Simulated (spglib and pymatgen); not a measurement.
**Eu₂ZnSb₂ in P-6m2**

Space group P-6m2 (No. 187); a = b = 4.675 Å, c = 8.134 Å, α = β = 90.00°, γ = 120.00°

| atom | site | symmetry | x | y | z |
|---|---|---|---|---|---|
| Eu | 2i | 3m. | 0.6667 | 0.3333 | 0.2264 |
| Zn | 1b | -6m2 | 0.0000 | 0.0000 | 0.5000 |
| Sb | 1a | -6m2 | 0.0000 | 0.0000 | 0.0000 |
| Sb | 1d | -6m2 | 0.3333 | 0.6667 | 0.5000 |

All Sb atoms are moved by 0.15 Å along [111], the rest is kept.

What space group results, and how do the sites split?

Triclinic, point group 1 (order 1, from 12), Pearson symbol aP5. Sites in one of the equivalent settings:

Space group P1 (No. 1); a = 4.6752 Å, b = 4.6752 Å, c = 8.1336 Å, α = 90.00°, β = 90.00°, γ = 120.00°

| atom | site | symmetry | x | y | z |
|---|---|---|---|---|---|
| Eu | 1a | 1 | 0.6667 | 0.3333 | 0.2264 |
| Eu | 1a | 1 | 0.6667 | 0.3333 | 0.7736 |
| Zn | 1a | 1 | 0.0000 | 0.0000 | 0.5000 |
| Sb | 1a | 1 | 0.0160 | 0.0160 | 0.0160 |
| Sb | 1a | 1 | 0.3493 | 0.6827 | 0.5160 |

Coordinates from mp-1225256 of the Materials Project (computed, not measured). (spglib and pymatgen; tolerance 0.01 Å.)
